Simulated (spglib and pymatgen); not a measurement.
# In$_{2}$CuAsSe$_{2}$: one structure

```
In2CuAsSe2
1.0
   -2.12642     2.12642     8.91060
    2.12642    -2.12642     8.91060
    2.12642     2.12642    -8.91060
In Cu As Se
2 1 1 2
Direct
  0.33901   0.33901   0.00000
  0.66099   0.66099   0.00000
  0.00000   0.00000   0.00000
  0.25000   0.75000   0.50000
  0.56998   0.06998   0.50000
  0.93002   0.43002   0.50000
```

Question: Compute the reciprocal basis b1, b2, b3 (a_i·b_j = 2π δ_ij).

Answer: rows in 1/Å:
```
0.0000  1.4774  0.3526
1.4774  0.0000  0.3526
1.4774  1.4774  0.0000
```

Zone volume 1.539 Å⁻³.

Question: How many irreducible k-points remain of a Γ-centred 14×14×14 mesh, with time reversal?

Answer: 244 of 2744.

Coordinates from mp-1223937 of the Materials Project (computed, not measured). By spglib and pymatgen, symprec 0.01 Å.
